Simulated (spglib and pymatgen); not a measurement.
Simulated powder pattern, Cu Kα1, λ = 1.54056 Å (kinematic, ideal powder, no thermal factors, no anomalous dispersion; the 14 strongest lines at most, above 1 %, up to 2θ = 90°):

| 2θ (°) | I/Imax (%) |
|---|---|
| 23.84 | 37 |
| 25.99 | 36 |
| 27.96 | 100 |
| 29.04 | 35 |
| 29.34 | 46 |
| 37.91 | 13 |
| 43.86 | 11 |
| 44.66 | 11 |
| 50.81 | 19 |
| 50.96 | 13 |
| 51.14 | 12 |
| 53.46 | 16 |
| 54.16 | 12 |
| 57.84 | 12 |

**Question.** To which candidate does the pattern belong?
(A) RbY(TeO3)2, Pnma (No. 62), a = 14.0044 Å, b = 6.1446 Å, c = 8.8139 Å, α = β = γ = 90.00°
(B) Rb2Te(WO4)3, P6₃mc (No. 186), a = b = 7.4221 Å, c = 12.4974 Å, α = β = 90.00°, γ = 120.00°
(C) RbY(SeO3)2, Pnma (No. 62), a = 14.0278 Å, b = 5.8617 Å, c = 8.9503 Å, α = β = γ = 90.00°
(D) Rb2Te(WO4)3, P31c (No. 159), a = b = 7.4072 Å, c = 12.4951 Å, α = β = 90.00°, γ = 120.00°

**Answer.** A, RbY(TeO3)2, Pnma (No. 62), a = 14.0044 Å, b = 6.1446 Å, c = 8.8139 Å, α = β = γ = 90.00°

Other candidates: Rb2Te(WO4)3, DFT-relaxed, Materials Project mp-567014; RbY(SeO3)2, DFT-relaxed, Materials Project mp-1195500; Rb2Te(WO4)3, DFT-relaxed, Materials Project mp-554970.

Structure: Materials Project mp-1194706, relaxed with DFT. Analysis: spglib and pymatgen, 0.01 Å.
